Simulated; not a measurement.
# A hypothetical structure for Zn2SnS4, part 2 of 2

This structure for Zn2SnS4 is made up. Its elements were placed in a known structure type with a cell scaled to their sizes. What cell does the guess relax to, and how far off was it?

DFT, PBE, plane-wave PAW, files of the set soft_1, scalar-relativistic, no spin, cell and ions relaxed at zero pressure; PAW set soft_1 (the session's first sound run).

So far: Starting point; Relaxation of the guess.

### Step 2. Relaxation of the guess (continued)

Step by step:

| step | energy less that of the first step (eV) | largest force component (eV/Å) | pressure (GPa) | volume (Å³) |
| --- | --- | --- | --- | --- |
| 1 | 0.0000 | 1.5994 | -4.26 | 205.54 |
| 2 | -1.5491 | 0.4632 | -3.75 | 182.11 |
| 3 | -1.8234 | 0.2923 | 1.45 | 161.45 |
| 4 | -1.8684 | 0.0286 | -0.21 | 163.29 |
| 5 | -1.8714 | 0.0079 | 0.02 | 161.88 |
| 6 | -1.8716 | 0.0017 | 0.01 | 161.95 |
| 7* | -1.8633 | 0.0016 | -0.02 | 161.95 |

Relaxation steps marked * repeat the geometry before them on a plane-wave basis chosen anew for their cell, so energy and pressure can jump there.

Forces are held to the 4 operations that the run works with; a distortion that breaks them can't arise in this run.

```
conventional cell, symmetrised  before   after   change
                         a (Å)   5.822   5.431   -6.7 %
                         b (Å)   5.822   5.431   -6.7 %
                         c (Å)  12.128  10.982   -9.4 %
              volume (Å³/atom)   29.36   23.14  -21.2 %
```

The atoms that moved most (Å, as changes of fractional coordinates times the final cell):

```csv
atom,dx,dy,dz,length
S4,-0.123,-0.163,0.159,0.259
S6,0.163,-0.123,-0.159,0.259
S5,0.123,0.163,0.159,0.259
S7,-0.163,0.123,-0.159,0.259
```

Final coordinates:

```cif
data_structure
_symmetry_space_group_name_H-M 'P 1'
_symmetry_Int_Tables_number 1
_cell_length_a 6.7007
_cell_length_b 6.7007
_cell_length_c 6.7007
_cell_angle_alpha 132.188
_cell_angle_beta 132.188
_cell_angle_gamma 69.933
_cell_volume 161.95
loop_
_atom_site_label
_atom_site_type_symbol
_atom_site_fract_x
_atom_site_fract_y
_atom_site_fract_z
_atom_site_occupancy
Sn1 Sn 0.75000 0.25000 0.50000 1
Zn2 Zn 0.50000 0.50000 0.00000 1
Zn3 Zn 0.25000 0.75000 0.50000 1
S4 S 0.63341 0.11936 0.98882 1
S5 S 0.13054 0.64459 0.01118 1
S6 S 0.35541 0.36659 0.48594 1
S7 S 0.88064 0.86946 0.51406 1
```

This step gave:

- free energy: -16274.7401 eV
- Fermi energy: 5.795 eV
- gap by band count: 1.403 eV
- electrons: 62
- symmetry operations: 4
- pressure: -0.01883 GPa

The shortest distance of each pair, which need not be the same contact before and after:

```
 pair  guess (Å)  relaxed (Å)
 S–Zn      2.647        2.362
 S–Sn      2.367        2.441
  S–S      3.780        3.700
Sn–Zn      4.117        3.840
Zn–Zn      4.203        3.862
```

The relaxation ends with a largest force component of 0.0016 eV/Å and a pressure of -0.02 GPa.

### Step 3. Electronic structure of the relaxed cell

A second self-consistent run takes a narrower smearing and the mesh shown in its input; the bands follow along the standard path of the relaxed lattice.

This step: DFT, PBE, plane-wave PAW, files of the set soft_1, scalar-relativistic, no spin, bands and density of states at the relaxed cell; PAW set soft_1.

Input file input.yaml:

```yaml
crystal:
  lattice:
    - [-2.7153822345, 2.7153822345, 5.4911287382]
    - [2.7153822345, -2.7153822345, 5.4911287382]
    - [2.7153822345, 2.7153822345, -5.4911287382]
  atoms:
    - { symbol: Sn, position: [0.75, 0.25, 0.5] }
    - { symbol: Zn, position: [0.5, 0.5, 0.0] }
    - { symbol: Zn, position: [0.25, 0.75, 0.5] }
    - { symbol: S, position: [0.6334140978, 0.1193588065, -0.0111786474] }
    - { symbol: S, position: [0.1305374539, 0.6445927452, 1.0111786474] }
    - { symbol: S, position: [0.3554072548, 0.3665859022, 0.4859447087] }
    - { symbol: S, position: [0.8806411935, 0.8694625461, 0.5140552913] }
kpoints:
  mp_grid: { grid: [8, 8, 8] }
  band_path:
    path:
      - [[0.0, 0.0, 0.0], [0.0, 0.0, 0.5], [-0.12226684, 0.12226684, 0.5], [-0.31113342, 0.31113342, 0.31113342], [0.0, 0.0, 0.0], [0.5, 0.5, -0.5], [0.31113342, 0.68886658, -0.31113342], [0.0, 0.5, 0.0], [0.25, 0.25, 0.25], [0.5, 0.5, -0.12226684], [0.5, 0.5, -0.5]]
      - [[0.0, 0.0, 0.5], [0.25, 0.25, 0.25]]
    npoints: 7
scf:
  occupations: { method: fermi_dirac, width: 0.03 }
  n_extra_bands: 11
hamiltonian:
  xc: pbe
  pseudopotentials: { kind: paw, paw: { folder: soft_1 } }
output:
  forces: true
  stress: true
  write_bands: true
  dos: { projected: true }
  write_density: true
  write_potential: true
  elf: true
  volumetric_format: npy
```

Run with:

```sh
dft run input.yaml --threads 4 --pin off --max-ram 10240MiB --backend cpu --events-out ev --progress --plain --runs-dir out
```

Numbers of over 12 decimals in the logs are rounded to 6 here.

Output:

```text
[...]
Crystal: 7 atoms, lattice volume = 161.951 Å³
Basis set: ecut = 420 eV, 3123 PW (Γ), exchange–correlation on 90×90×90 points (8 copies of the dense FFT grid, shifted against one another)
Bands: 42, of which v1, the nominal top of the filled ones, is band 31 counted from 1 (30 counted from 0)
Symmetry: 4 space group operations
[...]
k-points: 78 of 512 (time reversal used)
[...]
SCF iter   1: F=—  HF=-16275.354879 eV  |F-HF|=—  |Δ(HF+E_count)|=         —  Δρ=4.21e-2  dr2=2.34e0  ethr=3.10e-3  ⟨swp⟩=7.8  Hψ=17323  notcnv=0  defer=46
[...]
SCF iter  10: F=-16274.740089 eV  HF=-16274.740089 eV  |F-HF|=5.42e-8  |Δ(HF+E_count)|=   7.75e-7  Δρ=6.33e-6  dr2=4.73e-8  ethr=1.61e-10  ⟨swp⟩=17.8  Hψ=32308  notcnv=0
SCF 1 converged in 10 iterations: F = -16274.740089 eV  dr2 = 4.73e-8
[...]
NSCF: frozen V_eff on 79 k-points
SCF converged after 10 iterations
Free energy (F): -16274.740089 eV
[...]
Internal energy: -16274.740089 eV  (E = F + TS)
E sigma→0 (E₀):  -16274.740089 eV
Fermi energy:    5.767299 eV
[...]
--- Forces (eV/Å), atoms counted from 1 ---
  atom   1  Sn     0.00000000     0.00000000     0.00000000
  atom   2  Zn    -0.00000000    -0.00000000     0.00000000
  atom   3  Zn     0.00000000     0.00000000     0.00000000
  atom   4  S      0.00158308     0.00073389     0.00138039
  atom   5  S     -0.00158308    -0.00073389     0.00138039
  atom   6  S     -0.00073389     0.00158308    -0.00138039
  atom   7  S      0.00073389    -0.00158308    -0.00138039
  max |Σ_I F_I| component: 2.78e-17 eV/Å
--- Stress (GPa, compression-positive) ---
       -0.013865      -0.000000      -0.000000
        0.000000      -0.013865      -0.000000
       -0.000000      -0.000000      -0.028656
  P = ⅓ Tr σ = -0.0188 GPa (-0.188 kbar)
--- Band table (eV; the first three rows and the last of 78) ---
  k-point 0: bands = [... 27 lower, 3.2067, 4.9025, 5.0401, 5.0401, 6.4430, 8.0886, 9.1595, 9.9055, ... 7 higher]
  k-point 1: bands = [... 27 lower, 3.5105, 4.4494, 4.7193, 5.0202, 6.9351, 8.4982, 9.2933, 9.8077, ... 7 higher]
  k-point 2: bands = [... 27 lower, 3.7798, 4.0740, 4.2462, 4.9517, 7.3684, 9.0183, 9.2127, 9.8007, ... 7 higher]
  k-point 77: bands = [... 27 lower, 3.6197, 3.6666, 4.3654, 4.3654, 7.2120, 8.2040, 8.2040, 8.4956, ... 7 higher]
```

Elapsed: 22 s, on 4 threads of Arm Neoverse V2, shared host; peak memory 0.81 GiB.

In the SCF lines HF is the Harris–Foulkes energy and dr2 the Hartree energy of the density residual, in eV; the loop may stop once dr2 is under the threshold and the program's other checks hold. Hψ counts applications of the Hamiltonian.

Numbers from this step:

* Fermi energy: 5.767 eV
* pressure: -0.01880 GPa
* gap on the k-mesh: 1.403 eV

From bands.tsv. The electronic bands at the labelled points (eV, zero at the valence top; v1 is the highest filled band, c1 the lowest empty one):

| point | v4 | v3 | v2 | v1 | c1 | c2 | c3 | c4 |
| --- | --- | --- | --- | --- | --- | --- | --- | --- |
| Γ | -1.83 | -0.14 | 0.00 | 0.00 | 1.40 | 3.05 | 4.12 | 4.87 |
| 0.57 of the way | -1.21 | -0.99 | -0.80 | -0.12 | 2.36 | 3.94 | 4.15 | 4.84 |
| X | -1.14 | -0.49 | -0.34 | -0.26 | 1.79 | 3.75 | 3.75 | 5.27 |
| 0.43 of the way | -1.15 | -0.52 | -0.38 | -0.28 | 1.83 | 3.79 | 3.85 | 5.24 |
| Y | -1.18 | -0.63 | -0.56 | -0.33 | 2.01 | 3.93 | 4.15 | 5.06 |
| 0.43 of the way | -1.36 | -0.90 | -0.71 | -0.42 | 2.39 | 4.15 | 4.36 | 4.49 |
| S | -1.35 | -1.24 | -0.70 | -0.50 | 2.68 | 3.80 | 4.33 | 4.63 |
| 0.57 of the way | -1.37 | -0.87 | -0.50 | -0.32 | 2.36 | 3.99 | 4.26 | 4.72 |
| Γ | -1.83 | -0.14 | 0.00 | 0.00 | 1.40 | 3.05 | 4.12 | 4.87 |
| 0.57 of the way | -1.61 | -1.13 | -0.37 | -0.37 | 2.15 | 3.27 | 3.71 | 3.71 |
| Z | -1.42 | -1.37 | -0.67 | -0.67 | 2.17 | 3.16 | 3.16 | 3.46 |
| 0.43 of the way | -1.39 | -1.26 | -0.73 | -0.63 | 2.31 | 3.30 | 3.48 | 3.85 |
| S1 | -1.35 | -1.24 | -0.70 | -0.50 | 2.68 | 3.80 | 4.33 | 4.63 |
| 0.43 of the way | -1.32 | -1.17 | -0.82 | -0.45 | 2.75 | 4.06 | 4.36 | 4.78 |
| N | -1.41 | -0.99 | -0.86 | -0.60 | 2.82 | 4.40 | 4.43 | 4.91 |
| 0.43 of the way | -1.04 | -0.92 | -0.69 | -0.55 | 2.49 | 3.94 | 4.50 | 4.90 |
| P | -0.97 | -0.95 | -0.33 | -0.26 | 2.05 | 3.56 | 3.99 | 5.27 |
| 0.43 of the way | -1.11 | -0.69 | -0.37 | -0.28 | 1.97 | 3.69 | 3.95 | 5.23 |
| Y1 | -1.18 | -0.63 | -0.56 | -0.33 | 2.01 | 3.93 | 4.15 | 5.06 |
| 0.43 of the way | -1.30 | -1.08 | -0.80 | -0.52 | 2.39 | 3.76 | 4.02 | 4.18 |
| Z | -1.42 | -1.37 | -0.67 | -0.67 | 2.17 | 3.16 | 3.16 | 3.46 |
| jump to X | -1.14 | -0.49 | -0.34 | -0.26 | 1.79 | 3.75 | 3.75 | 5.27 |
| 0.57 of the way | -1.10 | -0.70 | -0.33 | -0.26 | 1.94 | 3.64 | 3.89 | 5.28 |
| P | -0.97 | -0.95 | -0.33 | -0.26 | 2.05 | 3.56 | 3.99 | 5.27 |

Counts of states for the cell as run, both spins, by energy window (eV from the valence-band top):

```
from  to  total
  -8  -7   0.00
  -7  -6   6.37
  -6  -5  15.63
  -5  -4   2.55
  -4  -3   3.15
  -3  -2   5.14
  -2  -1   6.09
  -1   0   5.07
   0   1   0.00
   1   2   0.10
   2   3   1.90
   3   4   2.06
   4   5   4.79
   5   6   3.26
```

A further 18.0 states lie below the table's range.

Valence density in the ab plane of the cell as run, not the conventional one, at fractional z = 0.486, with atoms of Sn and Zn and S within 0.2 Å of it. It is the smooth field of the valence electrons, not physical close to the nuclei.

Values in e/Å³, 10 rows by 16 columns, each cell a mean:
```
 0  0  0  0  0  0  0  0  0  0  0  0  1  1  1  1
 1  0  1  4  3  1  0  0  0  0  0  0  1  1  1  1
 0  0  2 15 21  4  0  0  0  0  0  0  0  1  1  1
 0  0  0  1  2  1  0  0  0  0  0  0  0  0  0  0
 0  0  0  0  1  1  0  0  0  0  0  0  0  0  0  0
 0  0  0  0  1  1  1  1  0  0  0  0  0  0  0  0
 0  0  0  0  1  1  1  1  1  1  2  4  3  1  0  0
 0  0  0  0  0  1  1  1  0  0  3  8 10  4  1  0
 0  0  0  0  0  0  0  0  0  0  0  2  3  2  0  0
 0  0  0  0  0  0  0  0  0  0  0  0  1  1  0  0
```
Columns run along a (6.7 Å), rows up along b (6.7 Å). Atoms in or near the plane, at fractional coordinates: Sn at (0.75, 0.25), Zn at (0.25, 0.75), S at (0.36, 0.37), S at (0.88, 0.87).

Electrostatic potential energy in the ab plane of the cell as run, not the conventional one, at fractional z = 0.486, with atoms of Sn and Zn and S within 0.2 Å of it. With pseudopotentials it is smooth inside the atoms' cores, unlike the true potential.

Values in eV, 10 rows by 16 columns, each cell a mean:
```
  6   7   5   4   6   8   9  10  10  10   9   2 -19 -31 -25  -7
 -1   1 -19 -29 -24  -6   6   9  10  10  10   5 -17 -32 -32 -30
  2   2 -23 -38 -38 -32  -3   7   9  10  10   9   5  -6 -16 -11
  8   8   2 -14 -24 -19   0   7   9  10  10  10  10   9   8   8
 10  10   8   5   0   0   4   8   9   8   8   8   9  10  10  10
 10  10   8  -2 -26 -32 -26  -7   5   4  -1  -2   2   6   9  10
 10  10   9   3 -20 -31 -33 -27  -1  -6 -21 -13 -14 -11   2   8
  8  10  10   9   6  -4 -12  -6   3  -5 -19   3   8 -14 -12   4
  8   9  10  10  10  10   9   9   8   5  -4 -15 -16 -20  -9   4
  8   9   9  10  10  10  10  10  10   9   7   4  -1  -2   2   6
```
Columns run along a (6.7 Å; values clipped at the 3rd and 97th percentile), rows up along b (6.7 Å). Atoms in or near the plane, at fractional coordinates: Sn at (0.75, 0.25), Zn at (0.25, 0.75), S at (0.36, 0.37), S at (0.88, 0.87).

ELF in the ab plane of the cell as run, not the conventional one, at fractional z = 0.486, with atoms of Sn and Zn and S within 0.2 Å of it. It is the smooth field of the valence electrons, not physical close to the nuclei.

Ten even steps from '0' (0.00) to '9' (0.86), each cell a mean:
```
5211110000014798888
8411111000015894259
9411111100004895028
9510001110002798438
9510000110001489989
7411000111000146888
3211101111000002344
0012222221000000011
0014777752100000000
0026999985311110000
0027974688532222100
0026960169633222210
0015984159732112221
0003899789731000221
0001489998632000232
1000136776432100232
1000001232112222332
1000000000002455543
3100000000003689875
```
Columns run along a (6.7 Å), rows up along b (6.7 Å). Atoms in or near the plane, at fractional coordinates: Sn at (0.75, 0.25), Zn at (0.25, 0.75), S at (0.36, 0.37), S at (0.88, 0.87).

### Step 4. What came out

```yaml
space_group_relaxed: I-4
conventional_cell: a = 5.431, b = 5.431, c = 10.982 Å; α = 90.0°, β = 90.0°, γ = 90.0°
volume_per_atom: 23.14 Å³ (guess 29.36)
```

In words: Zn2SnS4 relaxes to I-4 with a = 5.431, b = 5.431 and c = 10.982 Å. The guessed volume was 27 % too large. The space group I-4 was held in the relaxation, so the end point is a stationary structure within it and may be a saddle against distortions or other arrangements. It has a direct Kohn–Sham gap of 1.40 eV, which semilocal functionals understate. On the 8×8×8 mesh with the narrower smearing (relaxed on 7×7×7) the largest force component is 0.002 eV/Å and the largest stress component is 0.029 GPa, within the relaxation's thresholds of 0.015 eV/Å and 0.05 GPa. The cutoff wasn't tested. A vector of the cell changed its length by 9 %, more than the volume shows. No dispersion term is used, so weakly bound directions may come out too long. Nothing here tests whether the compound is stable against decomposition.

[Logs are printed without paths, hosts, clocks, repeated set-up lines and the standing remarks that a program may print on its own settings, such as how far it seeks lower states.]

[Hosts, paths, dates, database ids (printed as entryN), source tags and the programs' standing remarks are cut or masked in the printed files.]
